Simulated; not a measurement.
# Ge2MoN4 (monolayer): converging the G0W0 gap, part 2 of 2

Wanted: a G0W0 gap for Ge2MoN4 (monolayer) that is converged in bands and cutoff, or an estimate of the limit.

G0W0 on LDA, plane waves, PAW; PAW set soft_1. Known limits of the many-body steps: not at the basis limit; coarse mesh for a sheet; no spin-orbit coupling.

So far. Step 5 (631 empty bands, screening to 97.5 eV): Against the run with 6×6×1 mesh, 343 empty bands, screening to 65 eV, PAW set soft_1 files, the gap moves by +0.016 eV.

## 6. Changing the k mesh: 3×3×1 mesh, 159 empty bands, screening to 39 eV, PAW set soft_1 files

Only the mesh changes. It samples the long-range screening, which converges on its own terms. Bands and cutoff differ from the step before, so it is read against an earlier run that matches them.

Input file input.yaml:

```yaml
crystal:
  lattice:
    - [2.9743497379, 0.0, 0.0]
    - [-1.4871748689, 2.5758624327, 0.0]
    - [0.0, 0.0, 37.7]
  atoms:
    - { symbol: Mo, position: [0.0, 0.0, 0.5] }
    - { symbol: "N", position: [0.3333333333, 0.6666666667, 0.5317146755] }
    - { symbol: "N", position: [0.3333333333, 0.6666666667, 0.4682853245] }
    - { symbol: Ge, position: [0.3333333333, 0.6666666667, 0.5806690192] }
    - { symbol: Ge, position: [0.3333333333, 0.6666666667, 0.4193309808] }
    - { symbol: "N", position: [0.6666666667, 0.3333333333, 0.5964224723] }
    - { symbol: "N", position: [0.6666666667, 0.3333333333, 0.4035775277] }
  periodic: [true, true, false]
kpoints:
  mp_grid: { grid: [3, 3, 1] }
hamiltonian:
  xc: lda
  pseudopotentials: { kind: paw, paw: { folder: soft_1 }, xc_functional: pbe }
scf:
  occupations: { method: fixed }
gw:
  n_empty_bands: 159
  ecut_chi: 39.0
  qp_bands: [v2, c2]
  qp_kpoints: band_edges
  screening: { model: contour_deformation }
```

On the command line:

```console
> dft run input.yaml --threads 4 --pin off --max-ram 17510MiB --backend cpu --events-out ev --progress --plain --runs-dir out
```

Numbers of over 12 decimals in the logs are rounded to 6 here.

The program printed:

```text
[...]
Crystal: 7 atoms, lattice volume = 288.839 Å³
Basis set: ecut = 420 eV, 5513 PW (Γ)
Bands: 38, of which v1, the nominal top of the filled ones, is band 31 counted from 1 (30 counted from 0)
Symmetry: 12 space group operations
[...]
k-points: 3 of 9 (time reversal used)
[...]
1    33     -3.3792   -16.1093    -4.5755   -21.9900  0.7118    -1.9382    -2.0740  root ?
     2    30     -8.1889   -21.3292     3.9958   -17.4190  0.7047    -8.1035    -8.1033  root
     2    31     -6.5919   -21.2392     1.8290   -20.2157  0.7228    -5.8040    -5.7864  root
     2    32     -4.9101   -16.2746    -3.8074   -21.3069  0.7113    -3.5703    -3.6852  root ?
     2    33     -2.4644   -15.7963    -4.9352   -21.9971  0.6971    -1.0884    -1.1988  root ?
[key lines of the parts left out:]
SCF converged after 12 iterations
Free energy (F): -14772.020400 eV
Fermi energy:    -5.873345 eV
```

The job ended after 27 s (4 threads of Arm Neoverse N1, shared host; peak memory 1.2 GiB).

Numbers from this step:

```
bands summed                                 : 190
plane waves in the screening matrix          : 189
G0W0 gap on the mesh                         : 1.228 eV
k of the valence top                         : 0, 0, 0
k of the conduction bottom                   : 0.3333, 0.3333, 0
starting gap on the mesh                     : 0.9632 eV
least direct G0W0 gap on the computed points : 2.101 eV
```

Against the run with 6×6×1 mesh, 159 empty bands, screening to 39 eV, PAW set soft_1 files, the gap moves by −0.50 eV, while the start moved by −0.06 eV.

## 7. Changing the k mesh: 9×9×1 mesh, 159 empty bands, screening to 39 eV, PAW set soft_1 files

Changes to input.yaml since step 6:

```diff
@@ -15,3 +15,3 @@
 kpoints:
-  mp_grid: { grid: [3, 3, 1] }
+  mp_grid: { grid: [9, 9, 1] }
 hamiltonian:
```

The program printed:

```text
[...]
Crystal: 7 atoms, lattice volume = 288.839 Å³
Basis set: ecut = 420 eV, 5513 PW (Γ)
Bands: 38, of which v1, the nominal top of the filled ones, is band 31 counted from 1 (30 counted from 0)
Symmetry: 12 space group operations
[...]
k-points: 12 of 81 (time reversal used)
[...]
10    33     -2.4998   -15.8189    -4.7190   -22.0459  0.7340    -0.8641    -0.9917  root ?
    11    30     -8.1521   -21.3849     3.7926   -17.4432  0.7427    -8.3017    -8.3012  root
    11    31     -6.4253   -20.5466     1.0582   -20.2325  0.7550    -5.6886    -5.6813  root
    11    32     -4.6878   -17.1366    -2.7635   -21.3226  0.7502    -3.2121    -3.2653  root
    11    33     -2.3216   -15.6640    -4.7996   -21.9740  0.7331    -0.6803    -0.8113  root ?
[key lines of the parts left out:]
SCF converged after 11 iterations
Free energy (F): -14772.408143 eV
Fermi energy:    -5.712184 eV
```

Wall time 5.3 min (4 threads); peak memory 1.5 GiB.

This step gave:

- bands summed: 190
- plane waves in the screening matrix: 189
- G0W0 gap on the mesh: 1.762 eV
- k of the valence top: 0, 0, 0
- k of the conduction bottom: 0.3333, 0.3333, 0
- starting gap on the mesh: 1.024 eV
- least direct G0W0 gap on the computed points: 2.416 eV

Against the run with 3×3×1 mesh, 159 empty bands, screening to 39 eV, PAW set soft_1 files, the gap moves by +0.53 eV, while the start moved by +0.06 eV.

## 8. Convergence and cost

Times are wall times on 4 threads of Arm Neoverse N1, shared host, good to a factor of about two.

| mesh | files | frequency | bands summed | cutoff (eV) | start (eV) | G0W0 (eV) | time | host memory (GiB) |
| --- | --- | --- | --- | --- | --- | --- | --- | --- |
| 6×6×1 | PAW set soft_1 | contour deformation | 87 | 19.5 | 1.021 | 1.775 | 43 s | 0.85 |
| 6×6×1 | PAW set soft_1 | contour deformation | 190 | 39 | 1.021 | 1.727 | 98 s | 1.5 |
| 6×6×1 | PAW set soft_1 | contour deformation | 374 | 65 | 1.021 | 1.700 | 5.8 min | 3.1 |
| 6×6×1 | PAW set soft_1 | contour deformation | 662 | 97.5 | 1.021 | 1.716 | 22 min | 7.1 |
| 3×3×1 | PAW set soft_1 | contour deformation | 190 | 39 | 0.963 | 1.228 | 27 s | 1.2 |
| 9×9×1 | PAW set soft_1 | contour deformation | 190 | 39 | 1.024 | 1.762 | 5.3 min | 1.5 |

The parts of the quasiparticle energy at the two band edges (eV; QP = start + Σx + Σc − Vxc):

```
      run               edge  start      Σx     Σc     Vxc     Z     QP
 87 bands        valence top  -5.72  -20.19   1.29  -19.91  0.77  -4.71
 87 bands  conduction bottom  -4.70  -17.01  -2.55  -21.32  0.76  -2.93
190 bands        valence top  -5.72  -20.19   0.99  -19.91  0.76  -5.01
190 bands  conduction bottom  -4.70  -17.01  -2.90  -21.32  0.75  -3.28
374 bands        valence top  -5.72  -20.19   0.72  -19.91  0.75  -5.28
374 bands  conduction bottom  -4.70  -17.01  -3.20  -21.32  0.74  -3.58
662 bands        valence top  -5.72  -20.19   0.51  -19.91  0.75  -5.49
662 bands  conduction bottom  -4.70  -17.01  -3.39  -21.32  0.73  -3.77
```

## 9. What came out

| Item | Value |
| --- | --- |
| 87 bands, 19.5 eV | 1.775 eV |
| 190 bands, 39 eV | 1.727 eV |
| 374 bands, 65 eV | 1.700 eV |
| 662 bands, 97.5 eV | 1.716 eV |
| mesh and start | 6×6×1, LDA |

In words: From 87 to 662 bands the gap moves by −0.06 eV while the time grows 31-fold. Σc changes by −0.78 eV at the valence top and −0.84 eV at the conduction bottom, so the levels themselves move more than the gap between them. The gap turns back along the series, so no limit is drawn from it. On the 3×3×1 mesh in place of 6×6×1 the gap differs by −0.50 eV, of which −0.06 eV is already in the start. On the 9×9×1 mesh in place of 6×6×1 the gap differs by +0.04 eV, of which +0.003 eV is already in the start. The mesh in the plane is coarse for a sheet; gap and any exciton binding can still move on denser ones. The many-body steps are scalar-relativistic: spin-orbit coupling is not in them.

[Paths, hosts, dates, memory and timing lines, banners, echoed tables and standing remarks are left out of the program output.]

[Logs are printed without paths, hosts, clocks, repeated set-up lines and the standing remarks that a program may print on its own settings, such as how far it seeks lower states.]

[Runs of the session that timed out or met a known fault of the program may be left out.]

[Cells called generated may have been cut or substituted from an entry of the Crystallography Open Database or the Materials Project.]

[Hosts, paths, dates, database ids (printed as entryN), source tags and the programs' standing remarks are cut or masked in the printed files.]
